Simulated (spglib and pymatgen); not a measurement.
Space group P4/mnc (No. 128); a = 6.3808 Å, b = 6.3808 Å, c = 9.4276 Å, α = 90.00°, β = 90.00°, γ = 90.00°

```
atom  site  symmetry       x       y       z
----  ----  --------  ------  ------  ------
Rb      4d      2.22  0.0000  0.5000  0.2500
Rb      2b     4/m..  0.0000  0.0000  0.5000
Sc      2a     4/m..  0.0000  0.0000  0.0000
F       8h       m..  0.1366  0.2860  0.0000
F       4e       4..  0.0000  0.0000  0.2158
```

Problem. Which reflections appear in the electron diffraction pattern down [011]?

Solution. one of each Friedel pair, out to 0.76 1/Å (kinematic intensities, thin crystal, no double diffraction; above 0.5 % of the strongest):

| hkl | g (1/Å) | d (Å) | I (%) |
|---|---|---|---|
| 200 | 0.313 | 3.190 | 100 |
| 2 1 -1 | 0.366 | 2.731 | 1.0 |
| 2 -1 1 | 0.366 | 2.731 | 1.0 |
| 0 2 -2 | 0.378 | 2.642 | 10 |
| 1 2 -2 | 0.410 | 2.441 | 2.8 |
| 1 -2 2 | 0.410 | 2.441 | 2.8 |
| 2 2 -2 | 0.491 | 2.035 | 1.5 |
| 2 -2 2 | 0.491 | 2.035 | 1.5 |
| 3 1 -1 | 0.507 | 1.973 | 1.6 |
| 3 -1 1 | 0.507 | 1.973 | 1.6 |
| 0 3 -3 | 0.568 | 1.761 | 1.7 |
| 1 3 -3 | 0.589 | 1.698 | 1.3 |
| 1 -3 3 | 0.589 | 1.698 | 1.3 |
| 400 | 0.627 | 1.595 | 36 |
| 0 4 -4 | 0.757 | 1.321 | 21 |

Structure: Materials Project mp-1209282, relaxed with DFT. Worked out with spglib and pymatgen to 0.01 Å.
